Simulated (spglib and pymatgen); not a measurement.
## TbCuNi₄ structure problem

A powder of TbCuNi4 is hexagonal.

Simulated powder pattern, Cu Kα, λ = 1.54184 Å (kinematic, ideal powder, no thermal factors, no anomalous dispersion; the 18 strongest lines at most, above 1 %, up to 2θ = 90°):

```tsv
2θ (°)	I/Imax (%)
21.06	1.3
22.69	6.6
31.15	49
36.90	33
42.87	34
43.76	100
46.34	26
49.04	5.4
60.65	15
62.92	13
64.95	19
66.48	5.7
71.23	22
76.31	3.8
78.53	15
84.08	14
84.87	5.8
86.87	5.6
```

### Question
What lattice and cell parameters give these lines?

### Answer
Centring P, a = 4.8721 Å, b = 4.8721 Å, c = 3.9188 Å, α = 90.00°, β = 90.00°, γ = 120.00°. Lines: 21.06° (1 0 -1 0), 22.69° (0001), 31.15° (1 0 -1 1), 36.90° (1 1 -2 0), 42.87° (2 0 -2 0), 43.76° (1 1 -2 1), 46.34° (0002), 49.04° (2 0 -2 1), 60.65° (1 1 -2 2), 62.92° (2 1 -3 1), 64.95° (2 0 -2 2), 66.48° (3 0 -3 0), 71.23° (3 0 -3 1), 76.31° (1 0 -1 3), 78.53° (2 2 -4 0), 84.08° (1 1 -2 3), 84.87° (3 0 -3 2), 86.87° (3 1 -4 1). The structure behind the pattern has space group P-6m2 (No. 187); the lines alone need not fix it.

The structure is the DFT-relaxed one (GGA, GGA+U or r2SCAN) of Materials Project entry mp-1217589. Analysis: spglib and pymatgen, 0.01 Å.
